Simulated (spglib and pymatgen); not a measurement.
## MnCu$_{4}$Sn: one structure

A powder of MnCu4Sn is cubic.

Simulated powder pattern, Cu Kα, λ = 1.54184 Å (kinematic, ideal powder, no thermal factors, no anomalous dispersion; the 18 strongest lines at most, above 1 %, up to 2θ = 90°):

```json
[
 {"2θ (°)": "22.01", "I/Imax (%)": "5.5"},
 {"2θ (°)": "25.47", "I/Imax (%)": "5.8"},
 {"2θ (°)": "36.33", "I/Imax (%)": "35"},
 {"2θ (°)": "42.89", "I/Imax (%)": "100"},
 {"2θ (°)": "44.90", "I/Imax (%)": "33"},
 {"2θ (°)": "52.33", "I/Imax (%)": "1.9"},
 {"2θ (°)": "57.44", "I/Imax (%)": "1.5"},
 {"2θ (°)": "59.07", "I/Imax (%)": "2.2"},
 {"2θ (°)": "65.37", "I/Imax (%)": "12"},
 {"2θ (°)": "69.89", "I/Imax (%)": "29"},
 {"2θ (°)": "77.16", "I/Imax (%)": "23"},
 {"2θ (°)": "82.81", "I/Imax (%)": "1.2"},
 {"2θ (°)": "88.40", "I/Imax (%)": "5.0"}
]
```

Question: What lattice and cell parameters give these lines?

Answer: With 1/d² = (h² + k² + l²)/a², the values of sin²θ stand in the ratios 3 : 4 : 8 : 11 : 12 : 16 : 19 : 20 : 24 : 27 : 32 : 36 : 40. Centring F, a = 6.993 Å, b = 6.993 Å, c = 6.993 Å, α = 90.00°, β = 90.00°, γ = 90.00°. Lines: 22.01° (111), 25.47° (200), 36.33° (220), 42.89° (311), 44.90° (222), 52.33° (400), 57.44° (331), 59.07° (420), 65.37° (422), 69.89° (511)+(333), 77.16° (440), 82.81° (442)+(600), 88.40° (620). The structure behind the pattern has space group F-43m (No. 216); the lines alone need not fix it.

Coordinates from mp-1072398 of the Materials Project (computed, not measured). Analysis: spglib and pymatgen, 0.01 Å.
